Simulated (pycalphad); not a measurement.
Computed with pycalphad from the COST 507 light-alloy database (1999), at 1 atm. The data set is of 1999 and partly superseded.

Molar enthalpy of Al-2.27Sn-0.37Zn (at.%) in equilibrium (SER reference):

```json
[
 {"T (K)": "1100", "H (kJ/mol)": "34.54", "phases": "LIQUID"},
 {"T (K)": "1060", "H (kJ/mol)": "33.28", "phases": "LIQUID"},
 {"T (K)": "1020", "H (kJ/mol)": "32.01", "phases": "LIQUID"},
 {"T (K)": "980", "H (kJ/mol)": "30.74", "phases": "LIQUID"},
 {"T (K)": "940", "H (kJ/mol)": "29.48", "phases": "LIQUID"},
 {"T (K)": "920", "H (kJ/mol)": "28.84", "phases": "LIQUID"},
 {"T (K)": "900", "H (kJ/mol)": "21.37", "phases": "FCC_A1 + LIQUID"},
 {"T (K)": "860", "H (kJ/mol)": "16.83", "phases": "FCC_A1 + LIQUID"},
 {"T (K)": "820", "H (kJ/mol)": "15.03", "phases": "FCC_A1 + LIQUID"},
 {"T (K)": "780", "H (kJ/mol)": "13.68", "phases": "FCC_A1 + LIQUID"},
 {"T (K)": "740", "H (kJ/mol)": "12.40", "phases": "FCC_A1 + LIQUID"},
 {"T (K)": "700", "H (kJ/mol)": "11.17", "phases": "FCC_A1 + LIQUID"},
 {"T (K)": "660", "H (kJ/mol)": "9.97", "phases": "FCC_A1 + LIQUID"},
 {"T (K)": "620", "H (kJ/mol)": "8.80", "phases": "FCC_A1 + LIQUID"},
 {"T (K)": "580", "H (kJ/mol)": "7.65", "phases": "FCC_A1 + LIQUID"},
 {"T (K)": "540", "H (kJ/mol)": "6.53", "phases": "FCC_A1 + LIQUID"},
 {"T (K)": "500", "H (kJ/mol)": "5.43", "phases": "FCC_A1 + LIQUID"},
 {"T (K)": "480", "H (kJ/mol)": "4.73", "phases": "FCC_A1 + BCT_A5"},
 {"T (K)": "460", "H (kJ/mol)": "4.19", "phases": "FCC_A1 + BCT_A5"},
 {"T (K)": "420", "H (kJ/mol)": "3.13", "phases": "FCC_A1 + BCT_A5"},
 {"T (K)": "380", "H (kJ/mol)": "2.10", "phases": "FCC_A1 + BCT_A5"}
]
```

Cooling from 920 K to 480 K, across the freezing range, releases 24.1 kJ/mol, or 826 J/g. The slope is 32 J/(mol K) in the liquid and 27 J/(mol K) just below the solidus, where it includes any heat of precipitation. Liquidus 918 K, solidus 500 K. Changes were sought between steps of 20 K, so a narrower field can be missed.

FCC_A1 is fcc; BCT_A5 is bct (Sn).
